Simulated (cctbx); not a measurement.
**Symmetry from intensities**

Cell: a = 9.7720 Å, b = 6.7060 Å, c = 6.8630 Å, α = 90.00°, β = 90.00°, γ = 90.00°. Expected content of the cell: Ge4 Ca4 S12.

The data are simulated with cctbx, not measured: Cu Kα, λ = 1.54184 Å, to d = 0.83 Å, 70 % of the full sphere, strongest reflection 5000 counts, noise from counting, a 3 % proportional error and a noise floor of 4 counts (s.d.); no absorption.

Tests on the unmerged data give:

```text
2299 reflections to d = 0.831 A
centring   violations  <I/sigma> of those
    A        419 of  1160      4.0
    B        517 of  1177      6.4
    C        456 of  1147      5.5
    I          0 of  1152      0.0
    R        631 of  1513      6.1
    F        696 of  1742      5.3
Laue class    unique    Rint  (classes that these axes allow; Friedel mates merged)
I 1 2/m 1         444   0.039
I 1 1 2/m         441   0.041
I 2/m 1 1         429   0.040
I m m m           258   0.044
space group    extra absences  I>4sigma  <I/sigma>
I 2 2 2                 0          0         -  acentric
I 21 21 21              0          0         -  acentric
I m m 2                 0          0         -  acentric
I 2 m m                 0          0         -  acentric
I m 2 m                 0          0         -  acentric
I m a 2                54          0      -0.1  acentric
I 2 c m                54          0      -0.1  acentric
I m m m                 0          0         -  centric
I m c m                54          0      -0.1  centric
I m a m                54          0      -0.1  centric
Wilson B = 0.34 A^2   <|E^2-1|> = 0.857 (0.968 centric, 0.736 acentric)   E^2>4: 1.2 %
shell (A)         n   <I/sigma>
 5.62 - 1.65     35     26.1
 1.65 - 1.31     38     20.7
 1.31 - 1.15     31     25.7
 1.15 - 1.05     35     21.4
 1.05 - 0.97     26     20.5
 0.97 - 0.91     35     20.9
 0.91 - 0.87     26     19.1
 0.87 - 0.83     32     18.2
```

**Question.** What are the lattice type, the Laue class and the likely space group?

The reflections that I centring forbids are absent (⟨I/σ⟩ near 0), so the lattice is I.

Rint stays low (0.039 to 0.044) up to I m m m, the highest class in these axes.

10 settings pass the absence test. The most absences obeyed, 54, belong to I m a 2, I 2 c m, I m c m and I m a m, which absences can't tell apart.

⟨|E²−1|⟩ = 0.857 lies between the two ideal values. The Wilson B of 0.34 Å² means U ≈ 0.0043 Å².

The true group is Ima2 (no. 46), Laue class mmm, non-centrosymmetric. The tables only narrow the choice to the tied entries; cell content, site symmetry and trial solutions must settle it.

The model is made up (kin elements in a known structure type, no relaxation), so it says nothing on whether the phase exists.

Cost of the run (cctbx, space-group search, CaGeS3): 0.27 s of wall time on 1 thread of Arm Neoverse V2, shared host.

[Logs are printed without paths, hosts, clocks, repeated set-up lines and the standing remarks that a program may print on its own settings, such as how far it seeks lower states.]
